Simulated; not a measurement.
This triplet is an excited state, 3.28 eV above the relaxed singlet at the level composite: frozen-core CCSD(T) with HF/cc-pV5Z and the correlation energy extrapolated as X^-3 from cc-pVQZ and cc-pV5Z, plus CCSDT(Q) minus CCSD(T) in cc-pVTZ // B3LYP-D3(BJ)/def2-TZVP.

Species: AlF, SMILES `[F][Al]` (excited triplet) (charge 0, multiplicity 3).

Task: Give a relaxed geometry from the program with B3LYP-D3(BJ)/def2-TZVP.

Result: the end point of this relaxation (outside a Z-matrix the atoms follow the SMILES, hydrogens last).
Z-matrix (Å, degrees):
```
F
Al 1 1.6655
```
